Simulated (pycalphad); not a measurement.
Source of the numbers: pycalphad with the COST 507 light-alloy database (1999); pressure 1 atm. The database dates from 1999; later assessments differ in places, in temperatures and in the compounds included. Amounts are mole fractions of atoms. Kinetics are ignored, which matters at the lower temperatures.

Problem. Give the equilibrium state of Al-0.4343Mg-0.8733Li (wt.%) at 500 K.

Solution. fcc, fraction 0.988, with 0.44 Mg, 0.73 Li wt.%; ALLI, fraction 0.012, with <0.01 Mg, 18.6 Li wt.%.

Database names, with the compositions (at.%) that they take in these runs: ALLI: Al 52 Li 47.
